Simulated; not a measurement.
Input:

Input for the program:
```yaml
crystal:
  periodic: [false, false, false]
  atoms:
    - {symbol: Be, position_ang: [-0.00000000, -0.00000000, -0.91584085]}
    - {symbol: F, position_ang: [0.00000000, 0.00000000, 0.40704038]}
basis:
  gaussian:
    orbitals: def2-TZVP
total_charge: 1
magnetization: {spin_polarized: false}
correlation: {method: mp2, electrons: outside_noble_gas}
relax: {f_tol: 0.003, max_steps: 100}
```

Predict the final energy.

-114.10532 Eh (MP2/def2-TZVP). The basis has 50 functions.
